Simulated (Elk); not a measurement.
# Polar Kerr effect of MnZn

How strongly does MnZn turn reflected light?

Program: Elk 11.2.3 (patched build). Level of theory: PBE; all-electron APW+lo, Dirac cores, scalar-relativistic bands with second-variational spin-orbit coupling. Results are calculated unless marked as measured.

Most raw output is cut from this account.

**1. The starting structure**

It takes space group Pm-3m (No. 221, cubic). Conventional cell: a = 3.070 Å, b = 3.070 Å, c = 3.070 Å, α = 90.00°, β = 90.00°, γ = 90.00°. Nearest to Mn lie 8 Zn at 2.66 Å. Nearest to Zn lie 8 Mn at 2.66 Å. Farther neighbours are not listed.

**2. Self-consistent run**

In a ferromagnet the Kerr effect comes from exchange splitting and spin–orbit coupling together. The parallel order is imposed here; no other order was tried.

In this input [001] lies along z, the axis of the moments and of the light.

The last three numbers of an atom's line are a seed field in its sphere. It points against the wanted moment and shrinks by the factor reducebf each loop.

elk.in reads:

```
tasks
  0
  15
  33
  73

xctype
  20

rgkmax
  7.0

nempty
  14

swidth
  0.003

reducebf
  0.5

epsengy
  1e-05

maxscl
  100

lmaxi
  3

spinpol
  .true.

spinorb
  .true.

cmagz
  .true.

sppath
  './'

avec
  5.80145920260 0.00000000000 0.00000000000
  0.00000000000 5.80145920260 0.00000000000
  0.00000000000 0.00000000000 5.80145920260

atoms
  2
  'Mn.in'
  1
  0.0000000000 0.0000000000 0.0000000000   0.000000 0.000000 -0.105000
  'Zn.in'
  1
  0.5000000000 0.5000000000 0.5000000000   0.000000 0.000000 0.000000

ngridk
  8 8 8

plot3d
  0 0 0
  1 0 0
  0 1 0
  0 0 1
  16 16 16
```

Started as:

```sh
OMP_NUM_THREADS=2 elk
```

Run time: 10 min. Hardware: 2 threads of Intel Xeon 6975P-C (Granite Rapids), shared host; peak memory 0.16 GiB; 20 min of CPU time.

This step gave:

```
density of states at the Fermi level : 1.182 states/eV/cell
moment between the spheres           : 0.0304 μB
magnetization                        : 3.211 μB
final state                          : ferromagnetic
largest moment                       : 3.264 μB
```

After 23 cycles the largest moment stands at 3.26 μB.

Orbital moment <L> in the sphere by atom:

| atom | x (μB) | y (μB) | z (μB) | size |
| --- | --- | --- | --- | --- |
| Mn1 | 0.0000 | 0.0000 | 0.0087 | 0.0087 |
| Zn2 | 0.0000 | 0.0000 | 0.0005 | 0.0005 |

**3. States and momentum matrix elements on a finer mesh**

Optical spectra need more k points than the density, so the states are solved once on a finer mesh in the saved potential.

Edit elk.in of step 2 so:

```diff
@@ -1,6 +1,4 @@
 tasks
-  0
-  15
-  33
-  73
+  1
+  120
 
@@ -25,3 +23,3 @@
 maxscl
-  100
+  1
 
@@ -51,3 +49,3 @@
   1
-  0.0000000000 0.0000000000 0.0000000000   0.000000 0.000000 -0.105000
+  0.0000000000 0.0000000000 0.0000000000   0.000000 0.000000 -0.000105
   'Zn.in'
@@ -57,9 +55,2 @@
 ngridk
-  8 8 8
-
-plot3d
-  0 0 0
-  1 0 0
-  0 1 0
-  0 0 1
-  16 16 16
+  13 13 13
```

Started as:

```sh
OMP_NUM_THREADS=2 elk
```

Run time: 96 s. Hardware: 2 threads; peak memory 0.27 GiB; 3.2 min of CPU time.

This step gave:

```
magnetization  : 3.221 μB
largest moment : 3.272 μB
```

**4. Optics with a broadening of 0.49 eV**

The broadening stands for the lifetime of the excited states; it lowers and widens the peaks.

Edit elk.in of step 3 so:

```diff
@@ -1,4 +1,4 @@
 tasks
-  1
-  120
+  121
+  122
 
@@ -14,3 +14,3 @@
 swidth
-  0.003
+  0.018
 
@@ -23,3 +23,3 @@
 maxscl
-  1
+  100
 
@@ -35,2 +35,5 @@
 cmagz
+  .true.
+
+intraband
   .true.
@@ -56 +59,10 @@
   13 13 13
+
+wplot
+  240 100 0
+  0.00000 0.30000
+
+optcomp
+  1 1
+  1 2
+  3 3
```

Started as:

```sh
OMP_NUM_THREADS=2 elk
```

It took 67 s on 2 threads; peak memory 0.05 GiB.

Intraband term included. The polar Kerr angle by photon energy; values in degrees:

| photon energy (eV) | rotation | ellipticity |
| --- | --- | --- |
| 0.00 | 0 | 0 |
| 0.25 | 0.0142 | -0.0327 |
| 0.50 | 0.0164 | -0.0680 |
| 0.75 | 0.0296 | -0.116 |
| 1.00 | 0.0693 | -0.171 |
| 1.25 | 0.146 | -0.209 |
| 1.50 | 0.241 | -0.204 |
| 1.75 | 0.328 | -0.158 |
| 2.00 | 0.388 | -0.0770 |
| 2.25 | 0.408 | 0.0167 |
| 2.50 | 0.398 | 0.103 |
| 2.75 | 0.368 | 0.184 |
| 3.00 | 0.306 | 0.261 |
| 3.25 | 0.208 | 0.298 |
| 3.50 | 0.120 | 0.280 |
| 3.75 | 0.0667 | 0.241 |
| 4.00 | 0.0382 | 0.200 |
| 4.25 | 0.0273 | 0.167 |
| 4.50 | 0.0269 | 0.144 |
| 4.75 | 0.0229 | 0.133 |
| 5.00 | 0.0116 | 0.120 |
| 5.25 | 0.00506 | 0.0994 |
| 5.50 | 0.00611 | 0.0805 |
| 5.75 | 0.0109 | 0.0680 |
| 6.00 | 0.0115 | 0.0586 |
| 6.25 | 0.0127 | 0.0455 |
| 6.50 | 0.0183 | 0.0337 |
| 6.75 | 0.0269 | 0.0251 |
| 7.00 | 0.0326 | 0.0293 |
| 7.25 | 0.0128 | 0.0271 |
| 7.50 | -0.00166 | -0.0137 |
| 7.75 | 0.0309 | -0.0590 |
| 8.00 | 0.0781 | -0.0607 |

Intraband term included. The optical conductivity by photon energy:

| photon energy (eV) | Re sigma xx (S/cm) | Im sigma xx (S/cm) | Re sigma xy (S/cm) | Im sigma xy (S/cm) | Re sigma zz (S/cm) | Im sigma zz (S/cm) |
| --- | --- | --- | --- | --- | --- | --- |
| 0.00 | 10695 | 0 | -102 | 0 | 10642 | 0 |
| 0.25 | 8963 | 3114 | -98.4 | -12.4 | 8925 | 3090 |
| 0.50 | 6552 | 3580 | -94.0 | -18.8 | 6533 | 3555 |
| 0.75 | 5265 | 2997 | -95.0 | -22.6 | 5255 | 2977 |
| 1.00 | 4732 | 2472 | -102 | -32.9 | 4725 | 2457 |
| 1.25 | 4415 | 2139 | -104 | -54.7 | 4409 | 2126 |
| 1.50 | 4184 | 1845 | -92.2 | -75.2 | 4178 | 1833 |
| 1.75 | 4070 | 1581 | -76.8 | -90.1 | 4064 | 1571 |
| 2.00 | 4019 | 1422 | -55.8 | -102 | 4014 | 1412 |
| 2.25 | 3902 | 1300 | -31.4 | -102 | 3898 | 1291 |
| 2.50 | 3794 | 1085 | -14.8 | -94.9 | 3790 | 1076 |
| 2.75 | 3778 | 836 | -3.73 | -89.0 | 3774 | 827 |
| 3.00 | 3861 | 575 | 7.68 | -84.5 | 3858 | 567 |
| 3.25 | 4075 | 383 | 20.7 | -76.6 | 4072 | 375 |
| 3.50 | 4316 | 338 | 29.9 | -63.0 | 4312 | 331 |
| 3.75 | 4464 | 348 | 31.7 | -48.8 | 4460 | 339 |
| 4.00 | 4623 | 279 | 28.5 | -39.1 | 4622 | 268 |
| 4.25 | 4914 | 261 | 25.5 | -34.0 | 4915 | 252 |
| 4.50 | 5182 | 396 | 23.7 | -30.7 | 5183 | 389 |
| 4.75 | 5366 | 524 | 23.8 | -28.2 | 5367 | 517 |
| 5.00 | 5586 | 600 | 24.1 | -23.9 | 5587 | 595 |
| 5.25 | 5981 | 675 | 22.7 | -20.2 | 5982 | 670 |
| 5.50 | 6608 | 1074 | 22.0 | -17.6 | 6610 | 1071 |
| 5.75 | 6961 | 2034 | 22.2 | -14.2 | 6961 | 2031 |
| 6.00 | 6637 | 2976 | 20.5 | -8.68 | 6636 | 2973 |
| 6.25 | 6089 | 3477 | 15.4 | -5.32 | 6088 | 3474 |
| 6.50 | 5652 | 3753 | 10.9 | -5.45 | 5651 | 3750 |
| 6.75 | 5247 | 4000 | 8.48 | -6.97 | 5245 | 3997 |
| 7.00 | 4801 | 4153 | 9.80 | -6.94 | 4800 | 4150 |
| 7.25 | 4408 | 4170 | 7.41 | -1.17 | 4406 | 4166 |
| 7.50 | 4143 | 4166 | -3.15 | -0.667 | 4143 | 4162 |
| 7.75 | 3904 | 4234 | -9.55 | -11.2 | 3904 | 4231 |
| 8.00 | 3607 | 4318 | -4.21 | -20.2 | 3607 | 4315 |

**5. Optics with a broadening of 0.11 eV**

Edit elk.in of step 4 so:

```diff
@@ -14,3 +14,3 @@
 swidth
-  0.018
+  0.004
```

Started as:

```sh
OMP_NUM_THREADS=2 elk
```

Wall time 67 s (2 threads); peak memory 0.05 GiB; 2.2 min of CPU time.

Intraband term included. Polar Kerr angle against photon energy; values in degrees:

| photon energy (eV) | rotation | ellipticity |
| --- | --- | --- |
| 0.0 | 0 | 0 |
| 0.2 | -0.00567 | -0.0147 |
| 0.4 | -0.0338 | -0.0500 |
| 0.6 | -0.0376 | -0.105 |
| 0.8 | -0.0289 | -0.213 |
| 1.0 | -0.0121 | -0.269 |
| 1.2 | 0.152 | -0.476 |
| 1.4 | 0.394 | -0.340 |
| 1.6 | 0.411 | -0.352 |
| 1.8 | 0.520 | -0.225 |
| 2.0 | 0.659 | 0.00190 |
| 2.2 | 0.595 | 0.0937 |
| 2.4 | 0.535 | 0.205 |
| 2.6 | 0.501 | 0.275 |
| 2.8 | 0.468 | 0.267 |
| 3.0 | 0.480 | 0.574 |
| 3.2 | 0.140 | 0.620 |
| 3.4 | -0.0369 | 0.485 |
| 3.6 | -0.0147 | 0.294 |
| 3.8 | -0.0679 | 0.344 |
| 4.0 | -0.0466 | 0.131 |
| 4.2 | -0.0411 | 0.231 |
| 4.4 | -0.0468 | 0.0665 |
| 4.6 | 0.0717 | 0.161 |
| 4.8 | -7.6e-4 | 0.147 |
| 5.0 | -0.0565 | 0.154 |
| 5.2 | -0.0663 | 0.0733 |
| 5.4 | -0.0644 | 0.131 |
| 5.6 | 4.3e-4 | 0.0263 |
| 5.8 | 0.0191 | 0.0724 |
| 6.0 | -0.0197 | 0.0838 |
| 6.2 | -0.00638 | 0.0438 |
| 6.4 | -0.00869 | -0.0438 |
| 6.6 | -0.0202 | 0.0668 |
| 6.8 | -0.0190 | -0.123 |
| 7.0 | 0.144 | 0.0634 |
| 7.2 | 0.0437 | 0.184 |
| 7.4 | -0.171 | 0.137 |
| 7.6 | -0.189 | -0.160 |
| 7.8 | 0.0273 | -0.290 |
| 8.0 | 0.294 | -0.163 |

**6. The strongest peak**

The largest local extreme of the rotation above 0.5 eV, for majority spin along +z:

| broadening (eV) | energy (eV) | rotation (°) | ellipticity (°) | rotation at 1.96 eV (°) |
| --- | --- | --- | --- | --- |
| 0.49 | 2.28 | 0.408 | 0.027 | 0.381 |
| 0.11 | 1.94 | 0.687 | -0.097 | 0.682 |

**7. What came out**

```yaml
net_spin_moment: 3.21 μB a cell
strongest_peak_above_0p5_ev: 0.41° at 2.3 eV
rotation_at_1p96_ev: 0.38°
```

In words: Above 0.5 eV the rotation peaks at 2.28 eV, with 0.41° for majority spin along +z at a broadening of 0.49 eV. The run's majority spin points along +z; the magnetisation points the other way, and the angle changes sign with it. The intraband term is included. These are independent-particle spectra on a 13×13×13 mesh, not shown converged.

[Logs and program files are shortened in this print: banners, set-up blocks, solver, clock and traceback lines can be left out without a mark of their own.]

[Logs are printed without paths, hosts, clocks, repeated set-up lines and the standing remarks that a program may print on its own settings, such as how far it seeks lower states.]

[Hosts, paths, dates, database ids (printed as entryN), source tags and the programs' standing remarks are cut or masked in the printed files.]

[Where a cell is said to come from a database of computed structures, the database is the Materials Project.]
